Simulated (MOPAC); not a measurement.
Input for MOPAC: PM3 on CH4O2Pb (SMILES C[O][Pb][OH]), a point of a torsion scan.

```
PM3 1SCF PRECISE CHARGE=0 THREADS=1
CH4O2Pb

C     -1.53424255 1     0.14946758 1     0.47004233 1
O     -0.36018793 1     0.44038180 1    -0.19574611 1
Pb     1.29224576 1     0.48370373 1    -1.37417541 1
O      2.38855221 1    -1.25169849 1    -0.82368288 1
H     -2.40054390 1     0.39388403 1    -0.15960800 1
H     -1.60285346 1     0.74356591 1     1.39080659 1
H     -1.59215516 1    -0.91284411 1     0.74449063 1
H      2.13324282 1    -1.91110079 1    -0.18582355 1
```

It printed:

```
*******************************************************************************
 **                                                                           **
 **                              MOPAC v23.2.5                                **
 **                                                                           **
 *******************************************************************************
 ** MOPAC's Digital Object Identifier: https://doi.org/10.5281/zenodo.6511958 **
 **                                                                           **
 ** Please cite the open-source release paper for use of this MOPAC version:  **
 ** J. E. Moussa and J. J. P. Stewart (2026)                                  **
 ** MOPAC: An open-source semiempirical molecular orbital program             **
 ** J. Open Source Softw., 11(119), 8025, https://doi.org/10.21105/joss.08025 **
 *******************************************************************************

                              PM3 CALCULATION RESULTS

 *******************************************************************************
 *  PM3        - The PM3 Hamiltonian to be used
 *
 *
 *
 *                 CHARGE ON SYSTEM = 0
 *
 *
 *
 *  PRECISE    - TIGHTER CRITERIA TO BE USED
 *  1SCF       - DO 1 SCF AND THEN STOP
 *  THREADS=1  - MULTI-THREADING NOT USED
 *  T=         - A TIME OF 172800.0 SECONDS REQUESTED
 *  DUMP=N     - RESTART FILE WRITTEN EVERY 7200.0 SECONDS REQUESTED
 *******************************************************************************
PM3 1SCF PRECISE CHARGE=0 THREADS=1
 CH4O2Pb

   ATOM   CHEMICAL          X               Y               Z
  NUMBER   SYMBOL      (ANGSTROMS)     (ANGSTROMS)     (ANGSTROMS)

     1       C         -1.53424255  *   0.14946758  *   0.47004233  *
     2       O         -0.36018793  *   0.44038180  *  -0.19574611  *
     3      Pb          1.29224576  *   0.48370373  *  -1.37417541  *
     4       O          2.38855221  *  -1.25169849  *  -0.82368288  *
     5       H         -2.40054390  *   0.39388403  *  -0.15960800  *
     6       H         -1.60285346  *   0.74356591  *   1.39080659  *
     7       H         -1.59215516  *  -0.91284411  *   0.74449063  *
     8       H          2.13324282  *  -1.91110079  *  -0.18582355  *



          CARTESIAN COORDINATES

    NO.       ATOM           X           Y           Z

     1         C         -1.5342      0.1495      0.4700
     2         O         -0.3602      0.4404     -0.1957
     3        Pb          1.2922      0.4837     -1.3742
     4         O          2.3886     -1.2517     -0.8237
     5         H         -2.4005      0.3939     -0.1596
     6         H         -1.6029      0.7436      1.3908
     7         H         -1.5922     -0.9128      0.7445
     8         H          2.1332     -1.9111     -0.1858

  H: (PM3): J. J. P. STEWART, J. COMP. CHEM. 10, 209 (1989).
  C: (PM3): J. J. P. STEWART, J. COMP. CHEM. 10, 209 (1989).
  O: (PM3): J. J. P. STEWART, J. COMP. CHEM. 10, 209 (1989).
 Pb: (PM3): J. J. P. STEWART, J. COMP. CHEM. 12, 320-341 (1991).

           Empirical Formula: C H4 O2 Pb  =     8 atoms



      MOLECULAR POINT GROUP   :   C1


      RHF CALCULATION, NO. OF DOUBLY OCCUPIED LEVELS = 12


 -------------------------------------------------------------------------------
 PM3 1SCF PRECISE CHARGE=0 THREADS=1
 CH4O2Pb



     1SCF WAS SPECIFIED, SO BFGS WAS NOT USED
     SCF FIELD WAS ACHIEVED


                              PM3 CALCULATION
                                                       MOPAC v23.2.5 Linux




          FINAL HEAT OF FORMATION =        -64.71691 KCAL/MOL =    -270.77557 KJ/MOL


          COSMO AREA              =        121.98 SQUARE ANGSTROMS
          COSMO VOLUME            =        105.41 CUBIC ANGSTROMS

          IONIZATION POTENTIAL    =          9.383967 EV
          HOMO LUMO ENERGIES (EV) =         -9.384 -1.274
          NO. OF FILLED LEVELS    =         12
          MOLECULAR WEIGHT        =        255.2414         POINT GROUP:  C1

          MOLECULAR DIMENSIONS (Angstroms)

            Atom       Atom       Distance
            H     5    O     4     5.10729
           Pb     3    H     7     2.89083
            H     6    O     4     1.63419


          SCF CALCULATIONS        =          1





   ATOM   CHEMICAL          X               Y               Z
  NUMBER   SYMBOL      (ANGSTROMS)     (ANGSTROMS)     (ANGSTROMS)

     1       C         -1.53424255  *   0.14946758  *   0.47004233  *
     2       O         -0.36018793  *   0.44038180  *  -0.19574611  *
     3      Pb          1.29224576  *   0.48370373  *  -1.37417541  *
     4       O          2.38855221  *  -1.25169849  *  -0.82368288  *
     5       H         -2.40054390  *   0.39388403  *  -0.15960800  *
     6       H         -1.60285346  *   0.74356591  *   1.39080659  *
     7       H         -1.59215516  *  -0.91284411  *   0.74449063  *
     8       H          2.13324282  *  -1.91110079  *  -0.18582355  *

                             CARTESIAN COORDINATES

   1    C       -1.534242550     0.149467580     0.470042330
   2    O       -0.360187930     0.440381800    -0.195746110
   3   Pb        1.292245760     0.483703730    -1.374175410
   4    O        2.388552210    -1.251698490    -0.823682880
   5    H       -2.400543900     0.393884030    -0.159608000
   6    H       -1.602853460     0.743565910     1.390806590
   7    H       -1.592155160    -0.912844110     0.744490630
   8    H        2.133242820    -1.911100790    -0.185823550


           Empirical Formula: C H4 O2 Pb  =     8 atoms



      MOLECULAR POINT GROUP   :   C1


                  EIGENVALUES
 -35.64975 -33.63035 -25.48338 -16.00435 -15.26861 -14.52570 -14.49252 -11.88593
 -11.01535 -10.09629  -9.71010  -9.38397  -1.27356   0.00220   0.57238   4.59003
   5.16044   5.16824   6.26794   6.59875


              NET ATOMIC CHARGES AND DIPOLE CONTRIBUTIONS

  ATOM NO.   TYPE          CHARGE      No. of ELECS.   s-Pop       p-Pop
    1          C           0.201343        3.7987     1.10743     2.69122
    2          O          -0.663308        6.6633     1.79513     4.86818
    3         Pb           0.957450        3.0426     1.88719     1.15536
    4          O          -0.639088        6.6391     1.80071     4.83838
    5          H          -0.017244        1.0172     1.01724
    6          H          -0.008934        1.0089     1.00893
    7          H          -0.022056        1.0221     1.02206
    8          H           0.191839        0.8082     0.80816
 DIPOLE           X         Y         Z       TOTAL
 POINT-CHG.     0.677     3.079    -3.009     4.359
 HYBRID        -0.936    -1.598     1.579     2.434
 SUM           -0.260     1.481    -1.430     2.075


          ATOMIC ORBITAL ELECTRON POPULATIONS

     Atom    s        px        py        pz
    1  C   1.10743   0.84302   0.93510   0.91310
    2  O   1.79513   1.37282   1.83535   1.66000
    3 Pb   1.88719   0.31606   0.48267   0.35662
    4  O   1.80071   1.74876   1.47956   1.61005
    5  H   1.01724
    6  H   1.00893
    7  H   1.02206
    8  H   0.80816

 **********************
 *                    *
 * JOB ENDED NORMALLY *
 *                    *
 **********************




 == MOPAC DONE ==
```

The run finished.

Cost: roughly 0.020 core-seconds.
